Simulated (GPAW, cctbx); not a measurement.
# By hand: from a DFT structure factor to an extinction distance in Sr3CdO4

Sr3CdO4, Pm-3m (no. 221), a = 5.1064 Å, b = 5.1064 Å, c = 5.1064 Å, α = 90.00°, β = 90.00°, γ = 90.00°.

```csv
atom,mult.,x,y,z
Cd1,1,0,0,0
Sr1,3,0,1/2,1/2
O1,3,1/2,0,0
O2,1,1/2,1/2,1/2
```

The cell is our own: ordered rocksalt alloy in the eight-atom cube, 1 of 4 Sr sites given to Cd.

A DFT run (GPAW, PBE, 600 eV, 5×5×5 k-points, Fermi–Dirac width 0.02 eV) gives the static X-ray structure factor of 111 as 108.875 e for the conventional cell; superposed free atoms give 110.270 e. **Problem.** Find the Fourier component V of the crystal potential and the two-beam extinction distance at 200 kV in both cases.

### 1. Geometry

The cell volume is Ω = 133.15 Å³ and d(111) = 2.9482 Å, so g = 1/d = 0.3392 Å⁻¹.

### 2. The nuclei

Electrons feel nuclei as well as electrons, so the nuclear charges are summed with the same phases.

Phase sums Σ exp(2πi h·x), turned so that the total is real and positive: Cd +1.000, Sr +3.000, O -4.000. Then F_Z = 48 × (+1.000) + 38 × (+3.000) + 8 × (-4.000) = 130.00 e. The electron term has the same sign for this reflection.

### 3. Mott–Bethe

Poisson's equation, term by term, gives V = (e/4πε₀)(F_Z − F)/(πΩg²), with e/4πε₀ = 14.3996 V Å.

The prefactor is 14.3996 × 2.9482²/(π × 133.15) = 0.29921 V per electron. Free atoms: (130.00 − 110.270) × 0.29921 = 5.903 V. Crystal: (130.00 − 108.875) × 0.29921 = 6.321 V. F changes by -1.27 % and V by +7.1 %: the same 1.39 e is measured against F_Z − F = 19.7 e in place of F = 110.3 e.

### 4. Extinction distance

In the two-beam case ξ = 1/(λU) with U = 2γm₀eV/h², that is ξ = 150.41 V Å²/(γλV).

At 200 kV, λ = 0.02508 Å and γ = 1.3914. Free atoms: ξ = 730 Å. Crystal: ξ = 682 Å. The thickness fringes go as sin²(πt/ξ), so the two patterns slip by a quarter of a period when t|1/ξ₁ − 1/ξ₀| = 1/4, at t ≈ 258 nm. Thermal motion, absorption and many-beam coupling, left out here, change a real pattern.

### 5. Answer

V(111) is 6.32 V against 5.90 V, and ξ is 682 against 730 Å. Limits: static atoms, two beams.

Run times and hardware (Sr3CdO4), on shared hosts:

| program | run | level | atoms | k-mesh | cutoff | hardware | wall time |
| --- | --- | --- | --- | --- | --- | --- | --- |
| GPAW | relaxation | PBE | 8 | 4×4×4 | 900 eV | 4 MPI ranks of Arm Neoverse N1 | 90 s |
| GPAW | SCF and density | PBE | 8 | 5×5×5 | 600 eV | 4 MPI ranks of Arm Neoverse N1 | 31 s |
| cctbx | structure factors | – | – | – | – | 1 thread of Arm Neoverse N1 | 0.55 s |

Each time is that of one step. Some steps read the files of earlier runs, which need not all be listed here.

[Outputs are excerpts: Python notices, other lines and further rows are left out; steps that failed or that the build refused (PBEsol, TPSS) are not shown.]

[Logs are printed without paths, hosts, clocks, repeated set-up lines and the standing remarks that a program may print on its own settings, such as how far it seeks lower states.]
